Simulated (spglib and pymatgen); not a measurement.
This cell was written in a non-standard basis with a shifted origin.

```xyz
14
Lattice="9.4881 1.8476 0.0000 11.8507 1.8476 -8.8002 2.3626 3.6952 -8.8002" Properties=species:S:1:pos:R:3 pbc="T T T"
Cr     9.8765     2.3401    -8.5561
Cr     6.8160     4.1877    -8.3852
Cr    13.2437     4.1877    -8.2143
Cr    13.2164     4.1877   -11.3221
Cr     9.9038     2.3401    -5.4483
K      5.6347     2.3401    -3.9851
Se     7.8715     2.3401    -7.0202
Se     8.8542     4.1877    -9.8870
Se    15.2487     4.1877    -9.7502
Se    11.2713     4.1877   -12.8826
Se    16.6286     6.0353   -15.6836
Se    11.8489     2.3402    -3.8878
Se    10.9819     4.1877    -7.0062
Se    12.1383     2.3402    -9.7642
```

**Question.** Reduce this cell to its standard setting and name the space group.

**Answer.** Monoclinic, point group 2/m, Pearson symbol mS28; the primitive cell holds 14 atoms. Sites, in one of the equivalent choices of origin:

Space group C2/m (No. 12); a = 18.9762 Å, b = 3.6952 Å, c = 9.1118 Å, α = γ = 90.00°, β = 105.03°

```json
[
 {"atom": "K", "site": "2d", "symmetry": "2/m", "x": "0.0000", "y": "0.5000", "z": "0.5000"},
 {"atom": "Cr", "site": "2a", "symmetry": "2/m", "x": "0.0000", "y": "0.0000", "z": "0.0000"},
 {"atom": "Cr", "site": "4i", "symmetry": "m", "x": "0.3411", "y": "0.0000", "z": "0.0194"},
 {"atom": "Cr", "site": "4i", "symmetry": "m", "x": "0.2957", "y": "0.0000", "z": "0.6663"},
 {"atom": "Se", "site": "4i", "symmetry": "m", "x": "0.0749", "y": "0.5000", "z": "0.1551"},
 {"atom": "Se", "site": "4i", "symmetry": "m", "x": "0.0862", "y": "0.0000", "z": "0.8293"},
 {"atom": "Se", "site": "4i", "symmetry": "m", "x": "0.1712", "y": "0.0000", "z": "0.4889"},
 {"atom": "Se", "site": "4i", "symmetry": "m", "x": "0.2390", "y": "0.0000", "z": "0.1567"}
]
```

The structure is the DFT-relaxed one (GGA, GGA+U or r2SCAN) of Materials Project entry mp-1104473. (spglib and pymatgen; tolerance 0.01 Å.)
